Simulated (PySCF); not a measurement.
Gas-phase reaction: 2 BF₃.NH₃ + 3 BF = 2 BH₂ + N₂H₂ + 3 BF₃

Method: PySCF energies plus ideal-gas RRHO corrections (1 bar). † marks an energy on the PBE0/def2-TZVP geometry and frequencies. MP2 and CCSD(T) freeze the core. Open shells (unrestricted): BH₂ (multiplicity 2); the rest are closed-shell singlets. Adducts (BF₃.NH₃) have no counterpoise correction, and HF, PBE, BLYP, B3LYP and PBE0 lack dispersion. BF₃.NH₃: computed as isolated molecules; such fragments, hydroxides, amides, oligomers or adducts are transient or little studied in the gas. MP2 isn't extrapolated to the basis-set limit. CCSD(T) isn't extrapolated to the basis-set limit.

MP2/def2-TZVPP† gives ΔH°(298 K) = 259 kJ.

What do HF/def2-TZVP†, CCSD(T)/def2-SVP†, CCSD(T)/def2-TZVPP† give?

HF/def2-TZVP†: 133 kJ; CCSD(T)/def2-SVP†: 269 kJ; CCSD(T)/def2-TZVPP†: 294 kJ. For scale, ΔH°(298 K) is 259 kJ at this level, 304 kJ at ωB97M-V/def2-TZVP†, and runs from 42 to 311 kJ over the 20 levels computed.
